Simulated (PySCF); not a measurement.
Gas-phase reaction: 3 AlCl + Al2H6 = 3 AlH2Cl + 2 Al

Computed with PySCF and rigid-rotor harmonic-oscillator thermochemistry at 1 bar. † marks an energy on the PBE0/def2-TZVP geometry and frequencies; other levels use their own. MP2 freezes the core. 6-31G* has spherical d functions here. Open shells (unrestricted): Al (multiplicity 2); the rest are closed-shell singlets. Spin-orbit splitting is ignored; it lowers the true energy and changes the entropy of Al. B3LYP is the form with VWN-RPA correlation. Al2H6, AlH2Cl: computed as isolated molecules; such fragments, hydroxides, amides, oligomers or adducts are transient or little studied in the gas. MP2 isn't extrapolated to the basis-set limit.

BLYP/def2-TZVP† gives ΔH°(298 K) = 350 kJ.

**Question.** What do B3LYP/6-31G*, r2SCAN/def2-TZVP†, MP2/def2-SVP† give?

**Answer.** B3LYP/6-31G*: 341 kJ; r2SCAN/def2-TZVP†: 336 kJ; MP2/def2-SVP†: 315 kJ. For scale, ΔH°(298 K) is 350 kJ at this level, 384 kJ at ωB97M-V/def2-TZVP†, and runs from 226 to 415 kJ over the 19 levels computed.
